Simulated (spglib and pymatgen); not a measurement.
Dy(CrGe)6 structure problem

Space group P6/mmm (No. 191); a = 5.1109 Å, b = 5.1109 Å, c = 8.3237 Å, α = 90.00°, β = 90.00°, γ = 120.00°

| atom | site | symmetry | x | y | z |
|---|---|---|---|---|---|
| Dy | 1a | 6/mmm | 0.0000 | 0.0000 | 0.0000 |
| Cr | 6i | 2mm | 0.5000 | 0.5000 | 0.2505 |
| Ge | 2c | -6m2 | 0.3333 | 0.6667 | 0.0000 |
| Ge | 2d | -6m2 | 0.3333 | 0.6667 | 0.5000 |
| Ge | 2e | 6mm | 0.0000 | 0.0000 | 0.3458 |

Q: List the spots of the zero-order Laue zone for the beam along [111].

A: one of each Friedel pair, out to 0.70 1/Å (kinematic intensities, thin crystal, no double diffraction; above 0.5 % of the strongest):

```
hkl      g (1/Å)  d (Å)  I (%)
-------  -------  -----  -----
1 0 -1     0.256  3.908    1.5
0 1 -1     0.256  3.908    1.5
2 -1 -1    0.409  2.443    0.8
1 -2 1     0.409  2.443    0.8
2 -2 0     0.452  2.213    100
1 1 -2     0.459  2.178     89
2 0 -2     0.512  1.954     64
0 2 -2     0.512  1.954     64
3 -2 -1    0.610  1.640    0.5
2 -3 1     0.610  1.640    0.5
3 -1 -2    0.644  1.552    0.9
1 -3 2     0.644  1.552    0.9
3 -3 0     0.678  1.475     32
2 1 -3     0.698  1.433     12
1 2 -3     0.698  1.433     12
```

Structure: Materials Project mp-1105070, relaxed with DFT. By spglib and pymatgen, symprec 0.01 Å.
